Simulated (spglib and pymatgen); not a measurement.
An unreduced description of a crystal follows.

```yaml
crystal:
  lattice:
    - [-15.22610, -1.85636, 5.13513]
    - [0.22572, -1.38812, 4.50522]
    - [0.04373, 3.21051, 3.45912]
  atoms:
    - { symbol: Co, position: [0.36076, 0.50389, 0.70646] }
    - { symbol: Co, position: [0.23569, 0.79537, 0.87286] }
    - { symbol: Co, position: [0.48743, 0.20865, 0.04362] }
    - { symbol: Co, position: [0.98743, 0.37914, 0.70264] }
    - { symbol: Co, position: [0.58531, 0.61268, 0.03980] }
    - { symbol: Co, position: [0.73569, 0.29590, 0.37260] }
    - { symbol: Co, position: [0.48743, 0.71438, 0.53788] }
    - { symbol: Co, position: [0.23569, 0.29616, 0.87286] }
    - { symbol: Co, position: [0.23569, 0.79537, 0.37366] }
    - { symbol: Co, position: [0.98743, 0.37914, 0.20837] }
    - { symbol: Co, position: [0.60936, 0.25529, 0.70646] }
    - { symbol: Co, position: [0.10936, 0.08863, 0.03980] }
    - { symbol: Co, position: [0.73569, 0.79510, 0.87339] }
    - { symbol: Co, position: [0.73569, 0.29590, 0.87339] }
    - { symbol: Co, position: [0.98743, 0.87340, 0.20837] }
    - { symbol: Co, position: [0.86076, 0.33723, 0.03980] }
    - { symbol: Co, position: [0.48743, 0.20865, 0.53788] }
    - { symbol: Co, position: [0.08531, 0.77934, 0.70646] }
    - { symbol: Nb, position: [0.32687, 0.20445, 0.37313] }
    - { symbol: Nb, position: [0.63690, 0.89442, 0.37313] }
    - { symbol: Nb, position: [0.13690, 0.39442, 0.37313] }
    - { symbol: Nb, position: [0.82687, 0.70445, 0.37313] }
    - { symbol: Nb, position: [0.90617, 0.95848, 0.70646] }
    - { symbol: Nb, position: [0.40617, 0.79182, 0.03980] }
```

Question: Reduce this cell to its standard setting and name the space group.

Answer: Hexagonal, point group 6mm, Pearson symbol hP24; the primitive cell holds 24 atoms. Sites, in one of the equivalent choices of origin:

Space group P6₃mc (No. 186); a = 4.7196 Å, b = 4.7196 Å, c = 15.4718 Å, α = 90.00°, β = 90.00°, γ = 120.00°

```json
[
 {"atom": "Nb", "site": "2b", "symmetry": "3m.", "x": "0.6667", "y": "0.3333", "z": "0.1691"},
 {"atom": "Nb", "site": "2a", "symmetry": "3m.", "x": "0.0000", "y": "0.0000", "z": "0.3998"},
 {"atom": "Nb", "site": "2a", "symmetry": "3m.", "x": "0.0000", "y": "0.0000", "z": "0.0898"},
 {"atom": "Co", "site": "6c", "symmetry": ".m.", "x": "0.5003", "y": "0.0005", "z": "0.4986"},
 {"atom": "Co", "site": "6c", "symmetry": ".m.", "x": "0.1648", "y": "0.3295", "z": "0.2504"},
 {"atom": "Co", "site": "2b", "symmetry": "3m.", "x": "0.6667", "y": "0.3333", "z": "0.3482"},
 {"atom": "Co", "site": "2b", "symmetry": "3m.", "x": "0.3333", "y": "0.6667", "z": "0.3723"},
 {"atom": "Co", "site": "2b", "symmetry": "3m.", "x": "0.3333", "y": "0.6667", "z": "0.1237"}
]
```

Coordinates from mp-570557 of the Materials Project (computed, not measured). Analysis: spglib and pymatgen, 0.01 Å.
